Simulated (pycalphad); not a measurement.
CALPHAD calculation (pycalphad, COST 507 light-alloy database (1999)), 1 atm. The data set is of 1999 and partly superseded. Kinetics are ignored, which matters at the lower temperatures.

Molar enthalpy of Zr-4.07Al (at.%) in equilibrium (SER reference):

| T (°C) | H (kJ/mol) | phases |
|---|---|---|
| 2027 | 83.98 | LIQUID |
| 1947 | 80.64 | LIQUID |
| 1867 | 77.30 | LIQUID |
| 1827 | 75.64 | LIQUID |
| 1787 | 66.87 | LIQUID + BCC_A2 |
| 1707 | 52.11 | BCC_A2 + LIQUID |
| 1667 | 50.22 | BCC_A2 |
| 1627 | 48.88 | BCC_A2 |
| 1547 | 46.25 | BCC_A2 |
| 1467 | 43.68 | BCC_A2 |
| 1387 | 41.16 | BCC_A2 |
| 1307 | 38.70 | BCC_A2 |
| 1227 | 36.29 | BCC_A2 |
| 1147 | 33.91 | BCC_A2 |
| 1067 | 31.58 | BCC_A2 |
| 987 | 29.29 | BCC_A2 |
| 907 | 27.02 | BCC_A2 |
| 827 | 20.39 | HCP_A3 |
| 747 | 17.72 | HCP_A3 |
| 667 | 15.10 | HCP_A3 |
| 587 | 12.54 | HCP_A3 |
| 507 | 9.98 | HCP_A3 + ALZR3 |
| 427 | 7.34 | HCP_A3 + ALZR3 |
| 347 | 4.81 | HCP_A3 + ALZR3 |
| 267 | 2.37 | HCP_A3 + ALZR3 |

Cooling from 1827 °C to 1667 °C, across the freezing range, releases 25.4 kJ/mol, or 287 J/g. The slope is 42 J/(mol K) in the liquid and 34 J/(mol K) just below the solidus, where it includes any heat of precipitation. Liquidus 1804 °C, solidus 1700 °C. Changes were sought between steps of 40 K, so a narrower field can be missed.

Database names, with the compositions (at.%) that they take in these runs: ALZR3: Zr 75 Al 25. BCC_A2 is bcc; HCP_A3 is hcp.
